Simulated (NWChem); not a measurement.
CH₆O₂Si₂; SMILES [SiH3]C1O[SiH2]O1

```xyz
11

Si    -0.2289    -1.9699     0.0000
C      0.6807    -0.2825     0.0000
O      0.2690     0.5321    -1.1082
Si    -0.3005     1.6753     0.0000
O      0.2690     0.5321     1.1082
H     -1.6954    -1.6930     0.0000
H      0.1479    -2.7455     1.2190
H      0.1479    -2.7455    -1.2190
H      1.7834    -0.3897     0.0000
H      0.4115     2.9830     0.0000
H     -1.7719     1.8958     0.0000
```
Atoms are numbered in this order, from 1.

All runs: NWChem. All runs use the structure optimised with PBE0/def2-SVP.

Among these, which level gives the highest value of “highest occupied level (eV)”?
A) Hartree-Fock/pcseg-1
B) Hartree-Fock/aug-pcseg-1
C) Hartree-Fock/pcseg-2
D) Hartree-Fock/STO-3G

D, Hartree-Fock/STO-3G. Values: Hartree-Fock/pcseg-1 -10.93; Hartree-Fock/aug-pcseg-1 -10.83; Hartree-Fock/pcseg-2 -10.83; Hartree-Fock/STO-3G -7.46
